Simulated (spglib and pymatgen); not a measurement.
A powder of Re6P13 is trigonal.

Simulated powder pattern, Cu Kα, λ = 1.54184 Å (kinematic, ideal powder, no thermal factors, no anomalous dispersion; the 18 strongest lines at most, above 1 %, up to 2θ = 90°):

| 2θ (°) | I/Imax (%) |
|---|---|
| 16.74 | 93 |
| 19.50 | 35 |
| 20.20 | 37 |
| 25.81 | 100 |
| 29.99 | 36 |
| 31.83 | 35 |
| 31.99 | 63 |
| 34.54 | 41 |
| 41.29 | 21 |
| 42.70 | 43 |
| 44.41 | 30 |
| 44.85 | 46 |
| 45.20 | 22 |
| 47.87 | 25 |
| 48.82 | 43 |
| 49.67 | 26 |
| 53.16 | 23 |
| 75.21 | 22 |

What lattice and cell parameters give these lines?

Centring R, a = 15.767 Å, b = 15.767 Å, c = 8.394 Å, α = 90.00°, β = 90.00°, γ = 120.00°. Lines: 16.74° (0 2 -2 1), 19.50° (3 0 -3 0), 20.20° (3 -1 -2 1)+(2 1 -3 1), 25.81° (4 -3 -1 1)+(1 3 -4 1), 29.99° (1 4 -5 0)+(4 1 -5 0), 31.83° (3 1 -4 2)+(4 -1 -3 2), 31.99° (0003), 34.54° (0 5 -5 1), 41.29° (5 2 -7 0)+(2 5 -7 0), 42.70° (6 -5 -1 2)+(1 5 -6 2), 44.41° (5 -1 -4 3)+(4 1 -5 3), 44.85° (1 6 -7 1)+(7 -6 -1 1), 45.20° (0 2 -2 4), 47.87° (8 -5 -3 1)+(3 5 -8 1), 48.82° (7 -1 -6 2)+(6 1 -7 2), 49.67° (1 3 -4 4)+(4 -3 -1 4), 53.16° (5 2 -7 3)+(7 -5 -2 3), 75.21° (11 -4 -7 3)+(4 7 -11 3). The structure behind the pattern has space group R-3, hexagonal axes (No. 148); the lines alone need not fix it.

Structure: Materials Project mp-22437, relaxed with DFT. Worked out with spglib and pymatgen to 0.01 Å.
